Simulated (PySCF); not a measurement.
Gas-phase reaction: BrCl + 3 InH₂Cl → InBr + 2 InH₃ + 4 Cl

Method: PySCF energies plus ideal-gas RRHO corrections (1 bar). † marks an energy on the PBE0/def2-TZVP geometry and frequencies. CCSD(T) freezes the core. Open shells (unrestricted): Cl (multiplicity 2); the rest are closed-shell singlets. Spin-orbit splitting is ignored; it lowers the true energy and changes the entropy of Cl. In: scalar-relativistic def2 core potential, no spin-orbit coupling. Br: all electrons, no relativistic terms. InH₂Cl, InH₃: computed as isolated molecules; such fragments, hydroxides, amides, oligomers or adducts are transient or little studied in the gas. CCSD(T) isn't extrapolated to the basis-set limit.

CCSD(T)/def2-SVP† gives ΔH°(298 K) = 734 kJ.

Problem. What do LDA/def2-TZVP†, ωB97X-V/def2-TZVP†, PBE0/def2-SVP† give?

Solution. LDA/def2-TZVP†: 1062 kJ; ωB97X-V/def2-TZVP†: 876 kJ; PBE0/def2-SVP†: 834 kJ. For scale, ΔH°(298 K) is 734 kJ at this level, 881 kJ at ωB97M-V/def2-TZVP†, and runs from 551 to 1062 kJ over the 18 levels computed.
